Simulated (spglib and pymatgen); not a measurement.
Ce₂(ReB₂)₃: one structure

Space group C2/c (No. 15); a = 6.7829 Å, b = 10.5701 Å, c = 7.5035 Å, α = γ = 90.00°, β = 91.07°

```json
[
 {"atom": "Ce", "site": "8f", "symmetry": "1", "x": "0.2728", "y": "0.1754", "z": "0.3312"},
 {"atom": "Re", "site": "4e", "symmetry": "2", "x": "0.0000", "y": "0.4107", "z": "0.2500"},
 {"atom": "Re", "site": "8f", "symmetry": "1", "x": "0.3981", "y": "0.4084", "z": "0.0870"},
 {"atom": "B", "site": "8f", "symmetry": "1", "x": "0.2003", "y": "0.0453", "z": "0.6352"},
 {"atom": "B", "site": "8f", "symmetry": "1", "x": "0.1283", "y": "0.2871", "z": "0.0184"},
 {"atom": "B", "site": "8f", "symmetry": "1", "x": "0.3970", "y": "0.0475", "z": "0.0358"}
]
```

### Question
Which lines does a powder of this crystal give with Cu Kα radiation (λ = 1.54184 Å)?

### Answer
Simulated powder pattern, Cu Kα, λ = 1.54184 Å (kinematic, ideal powder, no thermal factors, no anomalous dispersion; the 30 strongest lines at most, above 1 %, up to 2θ = 90°):

```tsv
2θ (°)	I/Imax (%)	hkl
20.56	17	(021)
28.68	84	(112)
30.89	7.4	(-1 3 1)
31.08	14	(131)
31.34	19	(220)
33.42	100	(-2 2 1)
33.92	18	(040)
36.03	53	(041)+(202)
37.28	6.9	(-1 3 2)
37.61	17	(132)
39.10	36	(-1 1 3)
39.37	13	(-2 2 2)
42.86	28	(311)
46.29	17	(-1 3 3)
46.71	25	(133)
49.62	20	(331)
51.02	8.2	(-1 1 4)
51.54	7.2	(152)
56.51	9.4	(204)
59.09	12	(260)
59.40	13	(-4 0 2)
64.36	15	(-2 6 2)+(-1 7 1)
64.57	7.4	(025)
65.69	11	(352)
68.05	13	(-1 5 4)
69.92	7.6	(423)
69.92	7.2	(510)
74.92	9.0	(173)
79.07	8.3	(245)
80.98	6.4	(-3 3 5)
```

Structure: Materials Project mp-1190580, relaxed with DFT. (spglib and pymatgen; tolerance 0.01 Å.)
